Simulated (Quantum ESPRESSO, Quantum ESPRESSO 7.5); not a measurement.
**2H-WSSe on 2H-MoSSe, AA' stacking: a series in the field along the normal**

What law, if any, do the results for 2H-WSSe on 2H-MoSSe, AA' stacking follow against the field along the normal?

Method: plane-wave DFT, PBE, GBRV ultrasoft pseudopotentials (geometry by pw.x at PBE-D3(BJ), GBRV ultrasoft), in Quantum ESPRESSO 7.5.

## (1) The starting structure

The cell holds 6 atoms: 2 Se, 1 Mo, 2 S and 1 W. Its edges and angles: a = 3.250 Å, b = 3.250 Å, c = 27.198 Å, α = 90.0°, β = 90.0°, γ = 120.0°. Vacuum lies along c.

Set-up: Cell and atoms are relaxed without a field with a D3(BJ) correction and then held. Sawtooth field with dipole correction, 17 Å of vacuum in the starting cell, Fermi-Dirac smearing of 0.002 Ry; bands along a path at each field.

Members -0.05, 0.1, -0.1, 0.2, -0.2, 0.3 and -0.3 took the same steps and show in the table alone.

This sheet is a model structure: its symmetry is held, and its stability is not tested here.

## (2) Relaxing cell and ions of the reference

What the set-up leaves free in this member is relaxed.

Input file ref.relax.in:

```
&control
  prefix = 'ref.relax'
  outdir = './out'
  pseudo_dir = './pseudo'
  nstep = 80
  forc_conv_thr = 0.0004
  calculation = 'vc-relax'
  etot_conv_thr = 1e-06
/
&system
  ibrav = 0
  nat = 6
  ntyp = 4
  ecutwfc = 50
  ecutrho = 250
  vdw_corr = 'grimme-d3'
  dftd3_version = 4
  occupations = 'smearing'
  smearing = 'fd'
  degauss = 0.004
/
&electrons
  conv_thr = 1e-09
  mixing_beta = 0.4
  electron_maxstep = 120
  mixing_mode = 'plain'
/
&ions
/
&cell
  cell_dofree = '2Dxy'
  press_conv_thr = 0.3
/
ATOMIC_SPECIES
  Se  78.9710  se_pbe_v1.uspp.F.UPF
  Mo  95.9500  mo_pbe_v1.uspp.F.UPF
  S   32.0600  s_pbe_v1.4.uspp.F.UPF
  W   183.8400  w_pbe_v1.2.uspp.F.UPF
CELL_PARAMETERS angstrom
  3.25000000000000 0.00000000000000 0.00000000000000
  -1.62500000000000 2.81458256229943 0.00000000000000
  0.00000000000000 0.00000000000000 27.19788418664158
ATOMIC_POSITIONS crystal
  Se  0.333333333300 0.666666666700 0.312524310408
  Mo  0.000000000000 0.000000000000 0.379015712966
  S   0.333333333300 0.666666666700 0.437279286015
  Se  0.000000000000 0.000000000000 0.554935496992
  W   0.333333333300 0.666666666700 0.625188018144
  S   0.000000000000 0.000000000000 0.687475689592
K_POINTS automatic
  12 12 1 0 0 0
```

Launch:

```
> OMP_NUM_THREADS=1 mpirun -n 4 pw.x -nk 4 -in ref.relax.in > ref.relax.out
```

The log of the run:

```text
Program PWSCF v.7.5 starts
[citation notice left out]

     Parallel version (MPI & OpenMP), running on       4 processor cores
     Number of MPI processes:                 4
     Threads/MPI process:                     1

     MPI processes distributed on     1 nodes
[...]
Current dimensions of program PWSCF are:
     Max number of different atomic species (ntypx) = 10
     Max number of k-points (npk) =  40000
     Max angular momentum in pseudopotentials (lmaxx) =  4
     Message from routine setup:
     using ibrav=0 with symmetry is DISCOURAGED, use correct ibrav instead

     K-points division:     npool     =       4
     Subspace diagonalization in iterative solution of the eigenvalue problem:
     a serial algorithm will be used

     G-vector sticks info
     --------------------
     sticks:   dense  smooth     PW     G-vecs:    dense   smooth      PW
     Sum         649     511    163               112135    80097   13225

     Using Slab Decomposition

     bravais-lattice index     =            0
     lattice parameter (alat)  =       6.1416  a.u.
     unit-cell volume          =    1678.9164 (a.u.)^3
     number of atoms/cell      =            6
     number of atomic types    =            4
     number of electrons       =        52.00
     number of Kohn-Sham states=           31
     kinetic-energy cutoff     =      50.0000  Ry
     charge density cutoff     =     250.0000  Ry
     scf convergence threshold =      1.0E-09
     mixing beta               =       0.4000
     number of iterations used =            8  plain     mixing
     energy convergence thresh.=      1.0E-06
     force convergence thresh. =      4.0E-04
     press convergence thresh. =      3.0E-01
     Exchange-correlation= SLA  PW   PBE  PBE
                           (   1   4   3   4   0   0   0)
     nstep                     =           80

     celldm(1)=   6.141610  celldm(2)=   0.000000  celldm(3)=   0.000000
     celldm(4)=   0.000000  celldm(5)=   0.000000  celldm(6)=   0.000000

     crystal axes: (cart. coord. in units of alat)
               a(1) = (   1.000000   0.000000   0.000000 )
               a(2) = (  -0.500000   0.866025   0.000000 )
               a(3) = (   0.000000   0.000000   8.368580 )

     reciprocal axes: (cart. coord. in units 2 pi/alat)
               b(1) = (  1.000000  0.577350 -0.000000 )
               b(2) = (  0.000000  1.154701  0.000000 )
               b(3) = (  0.000000 -0.000000  0.119495 )

     PseudoPot. # 1 for Se read from file:
     ./pseudo/se_pbe_v1.uspp.F.UPF
     Pseudo is Ultrasoft + core correction, Zval =  6.0
     Generated by new atomic code, or converted to UPF format
     Using radial grid of  877 points,  6 beta functions with:
                l(1) =   0
                l(2) =   0
                l(3) =   1
                l(4) =   1
                l(5) =   2
                l(6) =   2
     Q(r) pseudized with  8 coefficients,  rinner =    1.300   1.300   1.300
                                                       1.300   1.300

     PseudoPot. # 2 for Mo read from file:
     ./pseudo/mo_pbe_v1.uspp.F.UPF
     Pseudo is Ultrasoft + core correction, Zval = 14.0
     Generated by new atomic code, or converted to UPF format
     Using radial grid of  889 points,  6 beta functions with:
                l(1) =   0
                l(2) =   0
                l(3) =   1
                l(4) =   1
                l(5) =   2
                l(6) =   2
     Q(r) pseudized with  6 coefficients,  rinner =    1.000   1.000   1.000
                                                       1.000   1.000

     PseudoPot. # 3 for S  read from file:
     ./pseudo/s_pbe_v1.4.uspp.F.UPF
     Pseudo is Ultrasoft + core correction, Zval =  6.0
     Generated by new atomic code, or converted to UPF format
     Using radial grid of  907 points,  6 beta functions with:
                l(1) =   0
                l(2) =   0
                l(3) =   1
                l(4) =   1
                l(5) =   2
                l(6) =   2
     Q(r) pseudized with  8 coefficients,  rinner =    1.300   1.300   1.300
                                                       1.300   1.300

     PseudoPot. # 4 for W  read from file:
     ./pseudo/w_pbe_v1.2.uspp.F.UPF
     Pseudo is Ultrasoft + core correction, Zval = 14.0
     Generated by new atomic code, or converted to UPF format
     Using radial grid of  923 points,  8 beta functions with:
                l(1) =   0
                l(2) =   0
                l(3) =   0
                l(4) =   1
                l(5) =   1
                l(6) =   2
                l(7) =   2
                l(8) =   3
     Q(r) pseudized with  6 coefficients,  rinner =    1.350   1.350   1.350
                                                       1.350   1.350   1.350
                                                       1.350

     atomic species   valence    mass     pseudopotential
     Se                6.00    78.97100     Se( 1.00)
     Mo               14.00    95.95000     Mo( 1.00)
     S                 6.00    32.06000     S ( 1.00)
     W                14.00   183.84000     W ( 1.00)

      6 Sym. Ops. (no inversion) found

   Cartesian axes

     site n.     atom                  positions (alat units)
         1        Se     tau(   1) = (  -0.0000000   0.5773503   2.6153846  )
         2        Mo     tau(   2) = (   0.0000000   0.0000000   3.1718232  )
         3        S      tau(   3) = (  -0.0000000   0.5773503   3.6594066  )
         4        Se     tau(   4) = (   0.0000000   0.0000000   4.6440220  )
         5        W      tau(   5) = (  -0.0000000   0.5773503   5.2319358  )
         6        S      tau(   6) = (   0.0000000   0.0000000   5.7531951  )

     --------------------------------------------
     DFT-D3 Dispersion Correction (3-body terms):
     --------------------------------------------
       Reference C6 values for interpolation:

         atom   Coordination number   C6
         S          0.000           268.01
         S          0.995           261.99
         S          1.990           251.62
         Se         0.000           427.35
         Se         0.990           427.57
         Se         1.981           421.05
         Mo         0.000          1691.79
         Mo         1.942          1004.01
         Mo        11.056           674.22
         W          0.000          1628.72
         W          1.929          1086.81
         W         10.915           796.19

       Values used:

         atom   Coordination number  R0_AB[au]  C6      C8
[...]
Computing stress (Cartesian axis) and pressure

     negative rho (up, down):  7.085E-02 0.000E+00
          total   stress  (Ry/bohr**3)                   (kbar)     P=      -37.75
  -0.00016419   0.00000000   0.00000000          -24.15        0.00        0.00
   0.00000000  -0.00016419   0.00000000            0.00      -24.15        0.00
   0.00000000   0.00000000  -0.00044138            0.00        0.00      -64.93

     Energy error            =      2.7E-02 Ry
     Gradient error          =      7.4E-02 Ry/Bohr
     Cell gradient error     =      2.4E+01 kbar

     number of scf cycles    =   2
     number of bfgs steps    =   1

     enthalpy           old  =    -434.3142549094 Ry
     enthalpy           new  =    -434.3408856621 Ry

     CASE: enthalpy          _new < enthalpy          _old

     new trust radius        =       0.1118292858 bohr
     new conv_thr            =       0.0000000010 Ry

     new unit-cell volume =   1636.05673 a.u.^3 (   242.43860 Ang^3 )
     density =      3.43734 g/cm^3

CELL_PARAMETERS (angstrom)
   3.208248526   0.000000000   0.000000000
  -1.604124263   2.778424725   0.000000000
   0.000000000   0.000000000  27.197884187

ATOMIC_POSITIONS (crystal)
Se               0.3333333333        0.6666666667        0.3147867872
Mo               0.0000000000        0.0000000000        0.3785229965
S                0.3333333333        0.6666666667        0.4356729226
Se              -0.0000000000       -0.0000000000        0.5590893218
W                0.3333333333        0.6666666667        0.6247876651
S               -0.0000000000       -0.0000000000        0.6835588209

[...]
NEW-OLD atomic charge density approx. for the potential
     New effective cutoffs (rho, wfc):  256.01   51.29

     negative rho (up, down):  7.006E-02 0.000E+00

     total cpu time spent up to now is      200.3 secs

     per-process dynamical memory:   153.8 Mb

     Self-consistent Calculation

     iteration #  1     ecut=    50.00 Ry     beta= 0.40
     Davidson diagonalization with overlap
     ethr =  1.00E-06,  avg # of iterations = 12.7

     negative rho (up, down):  7.008E-02 0.000E+00

     total cpu time spent up to now is      211.4 secs

     total energy              =    -434.35570918 Ry
     estimated scf accuracy    <       0.00376628 Ry

[...]
iteration # 13     ecut=    50.00 Ry     beta= 0.40
[...]
negative rho (up, down):  7.004E-02 0.000E+00

[...]
End of self-consistent calculation

[...]
the Fermi energy is     2.8806 ev

!    total energy              =    -434.35716252 Ry
     estimated scf accuracy    <          3.7E-10 Ry
     smearing contrib. (-TS)   =      -0.00000335 Ry
     internal energy E=F+TS    =    -434.35715917 Ry

     The total energy is F=E-TS. E is the sum of the following terms:
     one-electron contribution =   -2895.85549382 Ry
     hartree contribution      =    1453.72978477 Ry
     xc contribution           =    -136.95772243 Ry
     ewald contribution        =    1144.88469079 Ry
     DFT-D3 Dispersion         =      -0.15841849 Ry

     convergence has been achieved in  13 iterations

     negative rho (up, down):  7.004E-02 0.000E+00

     Forces acting on atoms (cartesian axes, Ry/au):

     atom    1 type  1   force =     0.00000000    0.00000000    0.01371458
     atom    2 type  2   force =    -0.00000000    0.00000000    0.00109277
     atom    3 type  3   force =     0.00000000    0.00000000   -0.01095144
     atom    4 type  1   force =     0.00000000    0.00000000    0.03636198
     atom    5 type  4   force =    -0.00000000    0.00000000   -0.00487860
     atom    6 type  3   force =     0.00000000    0.00000000   -0.03533928

     Total force =     0.053889     Total SCF correction =     0.000105

     Computing stress (Cartesian axis) and pressure

     negative rho (up, down):  7.004E-02 0.000E+00
          total   stress  (Ry/bohr**3)                   (kbar)     P=      -15.16
  -0.00004427   0.00000000   0.00000000           -6.51        0.00        0.00
  -0.00000000  -0.00004427   0.00000000           -0.00       -6.51        0.00
   0.00000000  -0.00000000  -0.00022059            0.00       -0.00      -32.45

     Energy error            =      1.6E-02 Ry
     Gradient error          =      3.6E-02 Ry/Bohr
     Cell gradient error     =      6.5E+00 kbar

     number of scf cycles    =   3
     number of bfgs steps    =   2

     enthalpy           old  =    -434.3408856621 Ry
     enthalpy           new  =    -434.3571625161 Ry

     CASE: enthalpy          _new < enthalpy          _old

     new trust radius        =       0.0975854339 bohr
     new conv_thr            =       0.0000000009 Ry

     new unit-cell volume =   1623.60914 a.u.^3 (   240.59405 Ang^3 )
     density =      3.46370 g/cm^3

CELL_PARAMETERS (angstrom)
   3.196020581   0.000000000   0.000000000
  -1.598010290   2.767835014   0.000000000
   0.000000000   0.000000000  27.197884187

ATOMIC_POSITIONS (crystal)
Se               0.3333333333        0.6666666667        0.3155854280
Mo               0.0000000000        0.0000000000        0.3785038305
S                0.3333333333        0.6666666667        0.4350570917
Se              -0.0000000000       -0.0000000000        0.5609879984
W                0.3333333333        0.6666666667        0.6245461630
S               -0.0000000000       -0.0000000000        0.6817380024

[...]
NEW-OLD atomic charge density approx. for the potential
     New effective cutoffs (rho, wfc):  257.93   51.68

     negative rho (up, down):  6.975E-02 0.000E+00

     total cpu time spent up to now is      275.7 secs

     per-process dynamical memory:   153.8 Mb

[...]
!    total energy              =    -434.36088685 Ry
[...]
Total force =     0.007208     Total SCF correction =     0.000101
[...]
number of bfgs steps    =   3
[...]
new trust radius        =       0.0122540103 bohr
[...]
!    total energy              =    -434.36114607 Ry
[...]
Total force =     0.005218     Total SCF correction =     0.000013
[...]
number of bfgs steps    =   4
[...]
new trust radius        =       0.0190370576 bohr
[...]
!    total energy              =    -434.36138131 Ry
[...]
Total force =     0.006611     Total SCF correction =     0.000007
[...]
number of bfgs steps    =   5
[...]
new trust radius        =       0.0169718486 bohr
[...]
Total force =     0.018960     Total SCF correction =     0.000086
[...]
number of bfgs steps    =  15
[...]
new trust radius        =       0.1202083515 bohr
[...]
!    total energy              =    -434.36320327 Ry
[...]
Total force =     0.015938     Total SCF correction =     0.000029
[...]
number of bfgs steps    =  16
[...]
new trust radius        =       0.0174453046 bohr
[...]
Self-consistent Calculation

     iteration #  1     ecut=    50.00 Ry     beta= 0.40
     Davidson diagonalization with overlap
     ethr =  1.00E-06,  avg # of iterations =  4.2

     Threshold (ethr) on eigenvalues was too large:
     Diagonalizing with lowered threshold

     Davidson diagonalization with overlap
     ethr =  3.55E-08,  avg # of iterations =  5.5

     negative rho (up, down):  7.073E-02 0.000E+00

     total cpu time spent up to now is     1278.0 secs

     total energy              =    -434.36342328 Ry
     estimated scf accuracy    <       0.00003165 Ry

[...]
iteration #  5     ecut=    50.00 Ry     beta= 0.
[key lines of the parts left out:]
total energy              =    -434.36343336 Ry
the Fermi energy is     2.8385 ev
convergence has been achieved in  15 iterations
```

Run time: 27 min. Hardware: 4 MPI ranks of Arm Neoverse V1, shared host; peak memory 1.4 GiB.

Relaxation path:

```
step  energy less that of the first step (eV)  largest force (eV/Å)  volume (Å³)
   1                                   0.0000                2.6139       248.79
   2                                  -0.3623                1.9121       245.47
   3                                  -0.5838                0.9349       242.44
   4                                  -0.6345                0.0954       240.59
   5                                  -0.6380                0.1065       241.33
   6                                  -0.6412                0.1046       242.47
   7                                  -0.6430                0.1218       243.48
   8                                  -0.6436                0.0885       243.86
   9                                  -0.6440                0.0769       244.07
  10                                  -0.6446                0.0813       244.20
  11                                  -0.6453                0.1129       244.27
  12                                  -0.6465                0.1606       244.33
  13                                  -0.6484                0.2106       244.37
  14                                  -0.6514                0.2599       244.40
  15                                  -0.6558                0.3006       244.42
  16                                  -0.6616                0.3139       244.39
  17                                  -0.6660                0.2337       244.25
  18                                  -0.6691                0.1352       244.08
  19                                  -0.6706                0.0440       244.00
  20                                  -0.6707                0.0013       243.98
  21                                  -0.6707                0.0004       243.99
  22                                  -0.6695                0.0006       243.99
```

```
cell as run  before  after  change
      a (Å)   3.250  3.218  -1.0 %
      b (Å)   3.250  3.218  -1.0 %
```

The atoms that moved most (Å, along periodic axes as changes of fractional coordinates times the final cell, across vacuum about the mean position):

```
atom     dx     dy      dz  length
  S6  0.000  0.000  -0.377   0.377
 Se1  0.000  0.000   0.299   0.299
  W5  0.000  0.000  -0.227   0.227
 Mo2  0.000  0.000   0.198   0.198
  S3  0.000  0.000   0.144   0.144
 Se4  0.000  0.000  -0.037   0.037
```

Final coordinates:

```xyz
6
Lattice="3.2185 0.0000 0.0000 -1.6092 2.7873 0.0000 0.0000 0.0000 27.1979" Properties=species:S:1:pos:R:3
Se    0.0000    1.8582    8.7985
Mo    0.0000    0.0000   10.5066
S     0.0000    1.8582   12.0371
Se    0.0000    0.0000   15.0562
W     0.0000    1.8582   16.7765
S     0.0000    0.0000   18.3213
```

 The last row is no step: it is a fresh SCF in the final cell with a new plane-wave basis, +1 meV from the row before.

Read from the output:

```
free energy  : -5909.8160 eV
Fermi energy : 2.852 eV
```

[end of part 1 of 4]

[Logs are printed without paths, hosts, clocks, repeated set-up lines and the standing remarks that a program may print on its own settings, such as how far it seeks lower states.]

[Hosts, paths, dates, database ids (printed as entryN), source tags and the programs' standing remarks are cut or masked in the printed files.]

[Maps of the electrostatic potential energy from the unnamed code leave out the sawtooth potential of an applied field or a dipole correction, so their vacuum need not be flat; planar profiles and work functions include it.]
